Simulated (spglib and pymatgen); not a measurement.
```cif
data_Si2Ti2Y2
_chemical_formula_sum 'Y2 Ti2 Si2'
_space_group_name_H-M_alt 'P4/nmm :1'
_space_group_IT_number 129
_space_group_name_Hall 'P 4ab 2ab -1ab'
_cell_length_a 4.01805
_cell_length_b 4.01805
_cell_length_c 7.68723
_cell_angle_alpha 90.000
_cell_angle_beta 90.000
_cell_angle_gamma 90.000
loop_
_space_group_symop_operation_xyz
  'x, y, z'
  '-y+1/2, x+1/2, z'
  '-x, -y, z'
  'y+1/2, -x+1/2, z'
  'x+1/2, -y+1/2, -z'
  '-y, -x, -z'
  '-x+1/2, y+1/2, -z'
  'y, x, -z'
  '-x+1/2, -y+1/2, -z'
  'y, -x, -z'
  'x+1/2, y+1/2, -z'
  '-y, x, -z'
  '-x, y, z'
  'y+1/2, x+1/2, z'
  'x, -y, z'
  '-y+1/2, -x+1/2, z'
loop_
_atom_site_label
_atom_site_type_symbol
_atom_site_symmetry_multiplicity
_atom_site_Wyckoff_symbol
_atom_site_fract_x
_atom_site_fract_y
_atom_site_fract_z
_atom_site_occupancy
Y1 Y 2 c 0.00000 0.50000 0.34948 1
Ti1 Ti 2 a 0.00000 0.00000 0.00000 1
Si1 Si 2 c 0.50000 0.00000 0.23456 1
```

Q: Compute the powder pattern for Cu Kα1 radiation (λ = 1.54056 Å).

A: Simulated powder pattern, Cu Kα1, λ = 1.54056 Å (kinematic, ideal powder, no thermal factors, no anomalous dispersion; the 30 strongest lines at most, above 1 %, up to 2θ = 90°):

| 2θ (°) | d (Å) | I/Imax (%) | hkl |
|---|---|---|---|
| 24.99 | 3.561 | 43 | (101) |
| 31.46 | 2.841 | 32 | (110) |
| 32.20 | 2.777 | 98 | (102) |
| 33.60 | 2.665 | 100 | (111) |
| 34.99 | 2.562 | 37 | (003) |
| 39.41 | 2.285 | 72 | (112) |
| 41.77 | 2.160 | 17 | (103) |
| 45.09 | 2.009 | 62 | (200) |
| 47.76 | 1.903 | 4.0 | (113) |
| 52.24 | 1.750 | 12 | (211) |
| 52.76 | 1.734 | 12 | (104) |
| 56.48 | 1.628 | 38 | (212) |
| 57.88 | 1.592 | 18 | (114) |
| 58.31 | 1.581 | 32 | (203) |
| 63.14 | 1.471 | 9.6 | (213) |
| 64.88 | 1.436 | 20 | (105) |
| 65.67 | 1.421 | 19 | (220) |
| 71.43 | 1.319 | 2.3 | (301) |
| 71.87 | 1.313 | 9.4 | (214) |
| 73.91 | 1.281 | 2.3 | (006) |
| 74.63 | 1.271 | 5.8 | (310) |
| 75.04 | 1.265 | 8.3 | (302) |
| 75.82 | 1.254 | 17 | (311) |
| 76.63 | 1.242 | 14 | (223) |
| 78.23 | 1.221 | 2.6 | (205) |
| 79.36 | 1.206 | 17 | (312) |
| 80.92 | 1.187 | 2.4 | (303) |
| 82.50 | 1.168 | 21 | (215) |
| 88.60 | 1.103 | 2.8 | (321) |
| 89.02 | 1.099 | 2.8 | (304) |

Coordinates from mp-22179 of the Materials Project (computed, not measured). (spglib and pymatgen; tolerance 0.01 Å.)
